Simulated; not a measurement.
The density of states at the Fermi level in a series of structures.

Cell A: a supercell of 64 sites of NbN (rock salt, Fm-3m) with two empty N sites amid 6 Nb; the closest two of these centres are 7.7 Å apart; spin state with PBE: run without spin, k-point mesh 3×3×3.
```xyz
62
Lattice="8.8430 0.0000 0.0000 0.0000 8.8430 0.0000 0.0000 0.0000 8.8430" Properties=species:S:1:pos:R:3 pbc="T T T"
Nb     0.0000     0.0000     0.1368
N      2.2046     0.0000     0.0061
Nb     0.0000     2.0740     2.2107
N      2.2046     2.2046     2.2107
Nb     2.0740     0.0000     2.2107
Nb     2.2107     2.2107     0.0000
N      0.0000     2.2046     0.0061
Nb     0.0000     0.0000     4.2847
N      2.2046     0.0000     4.4154
Nb     0.0000     2.2107     6.6322
N      2.2169     2.2169     6.6322
Nb     2.2107     0.0000     6.6322
N      0.0000     0.0000     6.6322
Nb     2.2107     2.2107     4.4215
N      0.0000     2.2046     4.4154
Nb     0.0000     4.4215     0.0000
N      2.2169     4.4215    -0.0061
Nb     0.0000     6.7690     2.2107
N      2.2046     6.6383     2.2107
Nb     2.2107     4.4215     2.2107
N      0.0000     4.4215     2.2107
Nb     2.2107     6.6322     0.0000
N      0.0000     6.6383     0.0061
Nb     0.0000     4.4215     4.4215
N      2.2169     4.4215     4.4276
Nb     0.0000     6.6322     6.6322
N      2.2169     6.6261     6.6322
Nb     2.3475     4.4215     6.6322
N      0.0000     4.4215     6.6322
Nb     2.2107     6.6322     4.4215
N      0.0000     6.6383     4.4154
Nb     4.4215     0.0000     0.0000
N      6.6383     0.0000     0.0061
Nb     4.4215     2.2107     2.2107
N      6.6383     2.2046     2.2107
Nb     6.7690     0.0000     2.2107
N      4.4215     0.0000     2.2107
Nb     6.6322     2.2107     0.0000
N      4.4215     2.2169    -0.0061
Nb     4.4215     0.0000     4.4215
N      6.6383     0.0000     4.4154
Nb     4.4215     2.3475     6.6322
N      6.6261     2.2169     6.6322
Nb     6.6322     0.0000     6.6322
N      4.4215     0.0000     6.6322
Nb     6.6322     2.2107     4.4215
N      4.4215     2.2169     4.4276
Nb     4.4215     4.4215    -0.1368
N      6.6261     4.4215    -0.0061
Nb     4.4215     6.6322     2.2107
N      6.6383     6.6383     2.2107
Nb     6.6322     4.4215     2.2107
N      4.4215     4.4215     2.2107
Nb     6.6322     6.6322     0.0000
N      4.4215     6.6261    -0.0061
Nb     4.4215     4.4215     4.5582
N      6.6261     4.4215     4.4276
Nb     4.4215     6.4955     6.6322
N      6.6261     6.6261     6.6322
Nb     6.4955     4.4215     6.6322
Nb     6.6322     6.6322     4.4215
N      4.4215     6.6261     4.4276
```

Cell B: a supercell of 64 sites of NbN (rock salt, Fm-3m) with two empty Nb sites amid 6 N; the closest two of these centres are 7.7 Å apart; spin state with PBE: run without spin, k-point mesh 3×3×3.
```yaml
crystal:
  lattice:
    - [8.84296, 0.00000, 0.00000]
    - [0.00000, 8.84296, 0.00000]
    - [0.00000, 0.00000, 8.84296]
  atoms:
    - { symbol: Nb, position: [0.00000, 0.00000, 0.00000] }
    - { symbol: N, position: [0.25000, 0.00000, 0.00000] }
    - { symbol: Nb, position: [0.00000, 0.24200, 0.25800] }
    - { symbol: N, position: [0.25000, 0.25000, 0.25000] }
    - { symbol: Nb, position: [0.24200, 0.00000, 0.25800] }
    - { symbol: N, position: [0.00000, 0.00000, 0.25592] }
    - { symbol: Nb, position: [0.25800, 0.25800, 0.00000] }
    - { symbol: N, position: [0.00000, 0.25000, 0.00000] }
    - { symbol: N, position: [0.24408, 0.00000, 0.50000] }
    - { symbol: Nb, position: [0.00000, 0.24200, 0.74200] }
    - { symbol: N, position: [0.25000, 0.25000, 0.75000] }
    - { symbol: Nb, position: [0.24200, 0.00000, 0.74200] }
    - { symbol: N, position: [0.00000, 0.00000, 0.74408] }
    - { symbol: Nb, position: [0.24200, 0.24200, 0.50000] }
    - { symbol: N, position: [0.00000, 0.24408, 0.50000] }
    - { symbol: Nb, position: [0.00000, 0.50000, 0.00000] }
    - { symbol: N, position: [0.25592, 0.50000, 0.00000] }
    - { symbol: Nb, position: [0.00000, 0.75800, 0.25800] }
    - { symbol: N, position: [0.25000, 0.75000, 0.25000] }
    - { symbol: Nb, position: [0.25800, 0.50000, 0.24200] }
    - { symbol: N, position: [0.00000, 0.50000, 0.25000] }
    - { symbol: Nb, position: [0.25800, 0.74200, 0.00000] }
    - { symbol: N, position: [0.00000, 0.75000, 0.00000] }
    - { symbol: Nb, position: [0.00000, 0.50000, 0.50000] }
    - { symbol: N, position: [0.25000, 0.50000, 0.50000] }
    - { symbol: Nb, position: [0.00000, 0.75800, 0.74200] }
    - { symbol: N, position: [0.25000, 0.75000, 0.75000] }
    - { symbol: Nb, position: [0.25800, 0.50000, 0.75800] }
    - { symbol: N, position: [0.00000, 0.50000, 0.75000] }
    - { symbol: Nb, position: [0.24200, 0.75800, 0.50000] }
    - { symbol: N, position: [0.00000, 0.75592, 0.50000] }
    - { symbol: Nb, position: [0.50000, 0.00000, 0.00000] }
    - { symbol: N, position: [0.75000, 0.00000, 0.00000] }
    - { symbol: Nb, position: [0.50000, 0.25800, 0.24200] }
    - { symbol: N, position: [0.75000, 0.25000, 0.25000] }
    - { symbol: Nb, position: [0.75800, 0.00000, 0.25800] }
    - { symbol: N, position: [0.50000, 0.00000, 0.25000] }
    - { symbol: Nb, position: [0.74200, 0.25800, 0.00000] }
    - { symbol: N, position: [0.50000, 0.25592, 0.00000] }
    - { symbol: Nb, position: [0.50000, 0.00000, 0.50000] }
    - { symbol: N, position: [0.75592, 0.00000, 0.50000] }
    - { symbol: Nb, position: [0.50000, 0.25800, 0.75800] }
    - { symbol: N, position: [0.75000, 0.25000, 0.75000] }
    - { symbol: Nb, position: [0.75800, 0.00000, 0.74200] }
    - { symbol: N, position: [0.50000, 0.00000, 0.75000] }
    - { symbol: Nb, position: [0.75800, 0.24200, 0.50000] }
    - { symbol: N, position: [0.50000, 0.25000, 0.50000] }
    - { symbol: N, position: [0.74408, 0.50000, 0.00000] }
    - { symbol: Nb, position: [0.50000, 0.74200, 0.24200] }
    - { symbol: N, position: [0.75000, 0.75000, 0.25000] }
    - { symbol: Nb, position: [0.74200, 0.50000, 0.24200] }
    - { symbol: N, position: [0.50000, 0.50000, 0.24408] }
    - { symbol: Nb, position: [0.74200, 0.74200, 0.00000] }
    - { symbol: N, position: [0.50000, 0.74408, 0.00000] }
    - { symbol: Nb, position: [0.50000, 0.50000, 0.50000] }
    - { symbol: N, position: [0.75000, 0.50000, 0.50000] }
    - { symbol: Nb, position: [0.50000, 0.74200, 0.75800] }
    - { symbol: N, position: [0.75000, 0.75000, 0.75000] }
    - { symbol: Nb, position: [0.74200, 0.50000, 0.75800] }
    - { symbol: N, position: [0.50000, 0.50000, 0.75592] }
    - { symbol: Nb, position: [0.75800, 0.75800, 0.50000] }
    - { symbol: N, position: [0.50000, 0.75000, 0.50000] }
```

All numbers come from an electronic-structure code, plane waves with PAW, its PAW set soft_1, cutoff 420 eV, 500 eV for r2SCAN. The structures are at rest with PBE, within the held lattices; other levels are single points on them. Neutral cells; Fermi-Dirac smearing of at most 0.05 eV in the solids, energies taken to zero width. The lattices are those relaxed with PBE, so at other levels the solids can be strained, which adds to the spread. Larger cells are relaxed from a start prepared with the learned potential CHGNet, on a coarser mesh till forces fall under 0.03 eV/Å, which some starts already meet. The structures are the rest points that the relaxations reached, not proven lowest. No Hubbard U is applied. Values are for these cell sizes. Spin-orbit coupling is left out. A dispersion term ran beside these levels; it doesn't touch the electrons. Both spins, broadened by a Gaussian of 0.2 eV on the run's mesh.

Task: Give the density of states at the Fermi level (states/eV per atom) at the level r2SCAN, cell by cell.

Result: 
| cell | r2SCAN |
|---|---|
| A | 0.51 |
| B | 0.52 |

With r2SCAN the value differs by no more than 0.01 states/eV per atom between the cells.

Task: And at the other levels?

Result: 
| system | PBE |
|---|---|
| A | 0.53 |
| B | 0.55 |

With PBE the value differs by no more than 0.02 states/eV per atom between the cells.
